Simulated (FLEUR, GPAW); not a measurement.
A GPAW input for a self-consistent single point of a sheet of PtS₂ (3 atoms in the cell) (DFT LDA (Perdew-Wang 92), plane waves, GPAW PAW datasets LDA (gpaw-data 1.0.1)):

```python
from ase import Atoms
from ase.units import GPa
from gpaw import GPAW, PW

atoms = Atoms(['Pt', 'S', 'S'],
              cell=[[3.434741, 0.000000, 0.000000],
                    [-1.717371, 2.974573, 0.000000],
                    [0.000000, 0.000000, 16.792624]],
              scaled_positions=[[-0.016364, -0.000605, 0.499846],
                                [0.337607, 0.658250, 0.581824],
                                [0.678757, 0.342355, 0.418330]],
              pbc=True)

calc = GPAW(mode=PW(600),
            xc='LDA',
            kpts={'size': (8, 8, 1), 'gamma': True},
            occupations={'name': 'methfessel-paxton', 'width': 0.272, 'order': 0},
            nbands=-8,
            convergence={'density': 1e-05, 'energy': 1e-05, 'bands': -6},
            symmetry={'symmorphic': False, 'tolerance': 0.0005},
            maxiter=100,
            txt='-')

atoms.calc = calc

energy = atoms.get_potential_energy()
print('Energy (eV):', round(energy, 6))
forces = atoms.get_forces()
print('Forces (eV/Ang):')
print(forces.round(5))
stress = atoms.get_stress()
print('Stress (GPa, Voigt):', (stress / GPa).round(4))
```

Task: Give the FLEUR input for the same structure, mesh, smearing and functional.

Result: One input that does it (others would too):

Input of the input generator:

```
PtS2
&input film=t /
6.4907198411 0.0000004627 0.0000000000
-3.2453603212 5.6211280399 0.0000000000
0.0000000000 0.0000000000 14.1882303540 11.1882303540
1.0
1.0 1.0 1.0

3
78 -0.0163640000 -0.0006050000 -0.0073304293
16 0.3376070000 0.6582500000 2.5941151770
16 0.6787570000 0.3423550000 -2.5941151770

&comp jspins=1 /
&exco xctyp='pz' /
&kpt div1=8 div2=8 div3=1 gamma=t /
&end /
```

```xml
<?xml version="1.0" encoding="UTF-8" standalone="no"?>
<fleurInput fleurInputVersion="0.39">
   <comment>
      PtS2                                                                                                
   </comment>
   <calculationSetup>
      <cutoffs Kmax="4.1" Gmax="16.4" GmaxXC="16.4" numbands="0"/>
      <scfLoop itmax="80" minDistance="0.00001" maxIterBroyd="99" imix="Anderson" alpha="0.05" precondParam="0.8" spinf="2.0"/>
      <coreElectrons ctail="T" frcor="F" kcrel="0" coretail_lmax="0"/>
      <xcFunctional name="pz" relativisticCorrections="F"/>
      <magnetism jspins="1"/>
      <soc l_soc="F" theta="0.0" phi="0.0" spav="F"/>
      <expertModes spex="0" secvar="F"/>
      <geometryOptimization l_f="T" forcealpha="1.0" forcemix="BFGS" epsdisp="0.00001" epsforce="0.00001"/>
      <ldaU l_linMix="F" mixParam="0.05" spinf="1.0"/>
   </calculationSetup>
   <cell>
      <bzIntegration valenceElectrons="28.0" mode="gauss" fermiSmearingEnergy="0.00999582">
         <kPointListSelection listName="default-1"/>
         <!-- k-points included here -->
         <xi:include xmlns:xi="http://www.w3.org/2001/XInclude" href="kpts.xml"> </xi:include>
      </bzIntegration>
      <!-- symmetry operations included here -->
      <xi:include xmlns:xi="http://www.w3.org/2001/XInclude" href="sym.xml"> </xi:include>
      <filmLattice scale="1.0" dVac="10.7500" dTilda="13.2500">
         <bravaisMatrixFilm>
            <row-1>    6.4907198410999998     0.0000004627000000</row-1>
            <row-2>   -3.2453603212000002     5.6211280399000003</row-2>
         </bravaisMatrixFilm>
         <vacuumEnergyParameters vacuum="1" spinUp="-.25" spinDown="-.25"/>
         <vacuumEnergyParameters vacuum="2" spinUp="-.25" spinDown="-.25"/>
      </filmLattice>
   </cell>
   <atomSpecies>
      <species name="Platinum (Pt)" element="Pt" atomicNumber="78">
         <mtSphere radius="2.46" gridPoints="849" logIncrement="0.016"/>
         <atomicCutoffs lmax="10" lnonsphr="8"/>
         <electronConfig flipSpins="F">
            <coreConfig>(1s1/2) (2s1/2) (2p1/2) (2p3/2) (3s1/2) (3p1/2) (3p3/2) (4s1/2) (3d3/2) (3d5/2) (4p1/2) (4p3/2) (5s1/2) (4d3/2) (4d5/2) (4f5/2) (4f7/2)</coreConfig>
            <valenceConfig>(5p1/2) (5p3/2) (6s1/2) (5d3/2) (5d5/2)</valenceConfig>
            <stateOccupation state="(6s1/2)" spinUp="0.5" spinDown="0.5"/>
            <stateOccupation state="(5d3/2)" spinUp="1.8" spinDown="1.8"/>
            <stateOccupation state="(5d5/2)" spinUp="2.7" spinDown="2.7"/>
         </electronConfig>
         <energyParameters s="6" p="6" d="5" f="5"/>
         <lo type="SCLO" l="1" n="5" eDeriv="0"/>
      </species>
      <species name="Sulfur (S)" element="S" atomicNumber="16">
         <mtSphere radius="1.61" gridPoints="555" logIncrement="0.021"/>
         <atomicCutoffs lmax="6" lnonsphr="4"/>
         <electronConfig flipSpins="F">
            <coreConfig>(1s1/2) (2s1/2) (2p1/2) (2p3/2)</coreConfig>
            <valenceConfig>(3s1/2) (3p1/2) (3p3/2)</valenceConfig>
            <stateOccupation state="(3p1/2)" spinUp="0.6666666666667" spinDown="0.6666666666667"/>
            <stateOccupation state="(3p3/2)" spinUp="1.3333333333333" spinDown="1.3333333333333"/>
         </electronConfig>
         <energyParameters s="3" p="3" d="3" f="4"/>
      </species>
   </atomSpecies>
   <atomGroups>
      <atomGroup species="Platinum (Pt)">
         <filmPos label="                   1">-.0163640000 -.0006050000 -.0073304293</filmPos>
         <force calculate="T" relaxXYZ="TTT"/>
      </atomGroup>
      <atomGroup species="Sulfur (S)">
         <filmPos label="                   2">.3376070000 -.3417500000 2.5941151770</filmPos>
         <force calculate="T" relaxXYZ="TTT"/>
      </atomGroup>
      <atomGroup species="Sulfur (S)">
         <filmPos label="                   3">-.3212430000 .3423550000 -2.5941151770</filmPos>
         <force calculate="T" relaxXYZ="TTT"/>
      </atomGroup>
   </atomGroups>
   <output dos="F" band="F" slice="F">
      <checks vchk="F" cdinf="F"/>
      <bandDOS minEnergy="-.5*Htr" maxEnergy="0.5*Htr" sigma="0.015" storeEVData="T"/>
      <vacuumDOS vacdos="F" integ="F" star="F" nstars="0" locx1="0.0" locy1="0.0" locx2="0.0" locy2="0.0" nstm="0" tworkf="0.0"/>
      <unfoldingBand unfoldBand="F" supercellX="1" supercellY="1" supercellZ="1"/>
      <plotting iplot="0" polar="F">
         <plot TwoD="T" vec1="  1.0  0.0  0.0" vec2="  0.0  1.0  0.0" vec3="  0.0  0.0  1.0" zero="  0.0  0.0 -0.5" file="plot"/>
      </plotting>
      <chargeDensitySlicing numkpt="0" minEigenval="0.0" maxEigenval="0.0" nnne="0" pallst="F"/>
      <specialOutput eonly="F"/>
      <magneticCircularDichroism mcd="F" energyLo="-10.0" energyUp="0.0"/>
   </output>
  <!-- We include the file relax.xml here to enable relaxations (see documentation) -->
  <xi:include xmlns:xi="http://www.w3.org/2001/XInclude" href="relax.xml"> <xi:fallback/> </xi:include>
</fleurInput>
```

Basis settings and potentials, where a program has them, do not carry over. This input uses DFT, LDA (Perdew-Zunger), all-electron FLAPW (FLEUR, film geometry), scalar-relativistic valence. LDA parametrisations can differ slightly between programs.

The starting cell was generated: these elements placed on a structure prototype, without a prior relaxation; it need not be a known phase or ordering of this composition. Its atoms were displaced at random.
